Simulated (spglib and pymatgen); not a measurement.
```cif
data_As4Nd4S4
_chemical_formula_sum 'Nd4 As4 S4'
_space_group_name_H-M_alt 'Pnma'
_space_group_IT_number 62
_space_group_name_Hall '-P 2ac 2n'
_cell_length_a 17.54070
_cell_length_b 3.91432
_cell_length_c 3.98186
_cell_angle_alpha 90.000
_cell_angle_beta 90.000
_cell_angle_gamma 90.000
loop_
_atom_site_label
_atom_site_type_symbol
_atom_site_symmetry_multiplicity
_atom_site_Wyckoff_symbol
_atom_site_fract_x
_atom_site_fract_y
_atom_site_fract_z
_atom_site_occupancy
Nd1 Nd 4 c 0.35447 0.25000 0.27208 1
As1 As 4 c 0.00196 0.75000 0.29540 1
S1 S 4 c 0.18676 0.25000 0.26984 1
```

**Question.** List the strongest reflections for Mo Kα radiation (λ = 0.71073 Å).

**Answer.** Simulated powder pattern, Mo Kα, λ = 0.71073 Å (kinematic, ideal powder, no thermal factors, no anomalous dispersion; the 30 strongest lines at most, above 1 %, up to 2θ = 45°):

```tsv
2θ (°)	I/Imax (%)	hkl
11.25	46	(201)
11.41	48	(210)
13.96	45	(600)
14.63	20	(011)
15.36	62	(211)
17.35	21	(601)
17.36	100	(411)
17.45	18	(610)
18.65	7.4	(800)
20.56	22	(002)
20.92	24	(020)
21.32	9.4	(801)
21.41	12	(810)
23.58	14	(212)
23.82	14	(221)
24.94	15	(602)
25.24	18	(620)
27.10	9.4	(612)
27.30	12	(621)
27.69	24	(10 1 1)
29.50	15	(022)
29.86	8.2	(812)
30.02	8.9	(12 0 1)
30.05	6.8	(821)
30.08	6.9	(12 1 0)
32.78	13	(622)
34.21	9.5	(413)
34.66	14	(431)+(14 1 0)
36.72	7.0	(12 1 2)
36.88	9.3	(12 2 1)+(713)
```

The structure is the DFT-relaxed one (GGA, GGA+U or r2SCAN) of Materials Project entry mp-1101764. (spglib and pymatgen; tolerance 0.01 Å.)
